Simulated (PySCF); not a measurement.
Gas-phase reaction: 2 InCl₃.NH₃ + N₂H₂ = 2 InH + 6 HCl + 2 N₂

Method: PySCF energies plus ideal-gas RRHO corrections (1 bar). † marks an energy on the PBE0/def2-TZVP geometry and frequencies; other levels use their own. All species are closed-shell singlets. In: scalar-relativistic def2 core potential, no spin-orbit coupling. Adducts (InCl₃.NH₃) have no counterpoise correction, and HF, PBE, BLYP, B3LYP and PBE0 lack dispersion. InCl₃.NH₃, InH: computed as isolated molecules; such fragments, hydroxides, amides, oligomers or adducts are transient or little studied in the gas.

PBE/def2-SVP gives ΔH°(298 K) = 772 kJ.

### Question
What do PBE0/def2-QZVP†, PBE/def2-TZVP†, PBE0/def2-SVP† give?

### Answer
PBE0/def2-QZVP†: 767 kJ; PBE/def2-TZVP†: 710 kJ; PBE0/def2-SVP†: 818 kJ. For scale, ΔH°(298 K) is 772 kJ at this level, 761 kJ at ωB97M-V/def2-TZVP†, and runs from 560 to 936 kJ over the 16 levels computed († marks an energy on the PBE0/def2-TZVP geometry).
